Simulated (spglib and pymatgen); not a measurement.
CoH₂Cl₂O: a form to analyse

The cell below is in an arbitrary setting: basis, origin, orientation and order of atoms are not standard.

```cif
data_H8Cl8Co4O4
_chemical_formula_sum 'Cl8 Co4 H8 O4'
_space_group_name_H-M_alt 'P 1'
_space_group_IT_number 1
_cell_length_a 14.51048
_cell_length_b 9.57334
_cell_length_c 3.57466
_cell_angle_alpha 68.075
_cell_angle_beta 90.000
_cell_angle_gamma 55.405
loop_
_space_group_symop_operation_xyz
  'x, y, z'
loop_
_atom_site_label
_atom_site_type_symbol
_atom_site_fract_x
_atom_site_fract_y
_atom_site_fract_z
_atom_site_occupancy
Cl1 Cl 0.88503 0.46576 0.52068 1
Cl2 Cl 0.17123 0.01976 0.46668 1
Cl3 Cl 0.85363 0.83736 0.64908 1
Cl4 Cl 0.63983 0.77946 0.70698 1
Cl5 Cl 0.38503 0.53426 0.95218 1
Cl6 Cl 0.13983 0.71096 0.27548 1
Cl7 Cl 0.35363 0.22546 0.76098 1
Cl8 Cl 0.67123 0.40786 0.57858 1
Co1 Co 0.28113 0.78326 0.20318 1
Co2 Co 0.74373 0.82066 0.16578 1
Co3 Co 0.78113 0.42456 0.06188 1
Co4 Co 0.24373 0.46196 0.02448 1
H1 H 0.99403 0.08206 0.40438 1
H2 H 0.40123 0.92896 0.05748 1
H3 H 0.62363 0.20656 0.77988 1
H4 H 0.90123 0.03866 0.44778 1
H5 H 0.12363 0.31626 0.17018 1
H6 H 0.03083 0.54526 0.94118 1
H7 H 0.53083 0.16316 0.82328 1
H8 H 0.49403 0.69996 0.28648 1
O1 O 0.11433 0.43556 0.05088 1
O2 O 0.91053 0.13936 0.34708 1
O3 O 0.61433 0.10586 0.88058 1
O4 O 0.41053 0.80966 0.17678 1
```

Task: What is the symmetry of this crystal? Give space group, standard cell and sites.

Result: Orthorhombic, point group mmm, Pearson symbol oP24; the primitive cell holds 24 atoms. Sites, in one of the equivalent choices of origin:

Space group Pnma (No. 62); a = 8.8809 Å, b = 3.5747 Å, c = 11.4753 Å, α = 90.00°, β = 90.00°, γ = 90.00°

| atom | site | symmetry | x | y | z |
|---|---|---|---|---|---|
| Co | 4c | .m. | 0.1793 | 0.2500 | 0.9813 |
| H | 4c | .m. | 0.1911 | 0.7500 | 0.2684 |
| H | 4c | .m. | 0.0549 | 0.7500 | 0.3612 |
| Cl | 4c | .m. | 0.1941 | 0.2500 | 0.5912 |
| Cl | 4c | .m. | 0.4657 | 0.2500 | 0.3774 |
| O | 4c | .m. | 0.1649 | 0.7500 | 0.3519 |

Structure: Materials Project mp-1192030, relaxed with DFT. Worked out with spglib and pymatgen to 0.01 Å.
